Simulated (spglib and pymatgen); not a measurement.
Simulated powder pattern, Cu Kα1, λ = 1.54056 Å (kinematic, ideal powder, no thermal factors, no anomalous dispersion; the 14 strongest lines at most, above 1 %, up to 2θ = 90°):

```csv
2θ (°),I/Imax (%)
14.79,26
14.92,28
15.14,100
15.22,98
18.27,20
18.43,60
20.31,23
24.27,31
29.83,38
30.10,44
32.10,37
35.77,24
37.35,43
49.72,19
```

Problem. Pick the candidate that matches the pattern.
A) KNb2Cl11, P-1 (No. 2), a = 6.9197 Å, b = 6.9867 Å, c = 17.2916 Å, α = 79.38°, β = 79.29°, γ = 87.56°
B) K7NbAs4, Pmn2₁ (No. 31), a = 10.2648 Å, b = 9.1576 Å, c = 8.3351 Å, α = β = γ = 90.00°
C) Rb2(NbCl3)3, C2/m (No. 12), a = 10.5537 Å, b = 16.9265 Å, c = 9.8045 Å, α = γ = 90.00°, β = 116.45°
D) NbCl4F, P-1 (No. 2), a = 8.2762 Å, b = 9.2959 Å, c = 10.0255 Å, α = 77.21°, β = 67.75°, γ = 69.26°

Solution. A, KNb2Cl11, P-1 (No. 2), a = 6.9197 Å, b = 6.9867 Å, c = 17.2916 Å, α = 79.38°, β = 79.29°, γ = 87.56°

Other candidates: NbCl4F, DFT-relaxed, Materials Project mp-707060; K7NbAs4, DFT-relaxed, Materials Project mp-18361; Rb2(NbCl3)3, DFT-relaxed, Materials Project mp-22976.

Coordinates from mp-1192824 of the Materials Project (computed, not measured). (spglib and pymatgen; tolerance 0.01 Å.)
